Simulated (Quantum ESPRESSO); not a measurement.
## Rb₂NaInBr₆: field gradients at the nuclei

```xyz
10
Lattice="0.0000 5.6240 5.6240 5.6240 0.0000 5.6240 5.6240 5.6240 0.0000" Properties=species:S:1:pos:R:3 pbc="T T T"
Rb     8.4360     8.4360     8.4360
Rb     2.8120     2.8120     2.8120
Na     5.6240     5.6240     5.6240
In     0.0000     0.0000     0.0000
Br     2.7065     5.6240     5.6240
Br     8.5415     5.6240     5.6240
Br     5.6240     2.7065     5.6240
Br     5.6240     8.5415     5.6240
Br     5.6240     5.6240     2.7065
Br     5.6240     5.6240     8.5415
```
The geometry is a computed Materials Project entry, not a measured one. It is Rb2NaInBr6 in Fm-3m; whether this form has been observed was not checked. Stability against distortions was not tested.

Convention: |Vzz| is the largest principal value, η_Q = (Vxx − Vyy)/Vzz, |C_Q| = |eQVzz/h|. Cores are frozen. Against all-electron runs on small test molecules, this scheme's |Vzz| missed by −5 % on Br.

Quadrupole moments taken as inputs (sizes, barn, from the tables of PySCF and pymatgen): ⁸⁵Rb 0.276, ²³Na 0.104, ¹¹⁵In 0.77, ⁷⁹Br 0.313.

Question: What do the calculations give at each independent site (field gradients by PBE PAW (JTH datasets; density from pw.x of a modified build of Quantum ESPRESSO, gradients reconstructed from it by a script), 30 Ha, k-mesh 4×4×4 through Γ)?

Answer: 
```csv
site,site symmetry,Vzz (10²¹ V/m²),η_Q,∣C_Q∣ (MHz)
"Rb (atoms 1, 2)",-43m,0,–,0 (⁸⁵Rb)
Na (atom 3),m-3m,0,–,0 (²³Na)
In (atom 4),m-3m,0,–,0 (¹¹⁵In)
"Br (atoms 5, 6, 7, 8, 9, 10)",4mm,26.86,0.00,203 (⁷⁹Br)
```
